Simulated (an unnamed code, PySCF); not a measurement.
Gas-phase reaction in SMILES: CC(C)O -> CC(C)[O] + H atom (the H-O bond at the site shown breaks; other sites are not compared here)
Structures are relaxed separately at B3LYP-D3(BJ)/def2-TZVP in the unnamed code, one conformer each, not searched for the lowest.
Geometry of the first species:
```xyz
12

O      0.0347     1.3712    -0.1556
C     -0.0020     0.0373     0.3642
H      0.8765     1.7719     0.0865
H      0.0091     0.0792     1.4623
C     -1.3197    -0.5631    -0.0881
C      1.1999    -0.7688    -0.1098
H     -1.3550    -0.6146    -1.1781
H      1.2108    -0.8247    -1.2002
H     -2.1540     0.0500     0.2534
H      2.1353    -0.3089     0.2197
H     -1.4404    -1.5708     0.3127
H      1.1710    -1.7843     0.2909
```
Charge 0, spin multiplicity 1.

Quantity: bond dissociation energy (0 K, with B3LYP-D3(BJ) harmonic zero-point energies from PySCF), in kJ/mol. Valence correlation only, unless marked. Open shells are spin-unrestricted. Spin-orbit coupling is left out. No relativistic terms. CBS marks a two-point X^-3 extrapolation of the correlation energy; Hartree-Fock from the larger set. The bracket is a focal-point correction in the basis named.

RI-MP2/CBS(cc-pVTZ,cc-pVQZ)+[CCSD(T)-MP2]/cc-pVDZ (unnamed code) gives 448.4 kJ/mol.

### Question
Another calculation gave 406.3 kJ/mol. Which level was it?
A) SVWN5/def2-TZVPD (unnamed code)
B) PBE-QIDH/def2-TZVPD (unnamed code)
C) HF/def2-TZVPD (PySCF)
D) r2SCAN/def2-TZVPD (unnamed code)

### Answer
D, r2SCAN/def2-TZVPD (unnamed code). The others give 421.5 (PBE-QIDH), 289.2 (HF), 469.4 (SVWN5) kJ/mol.
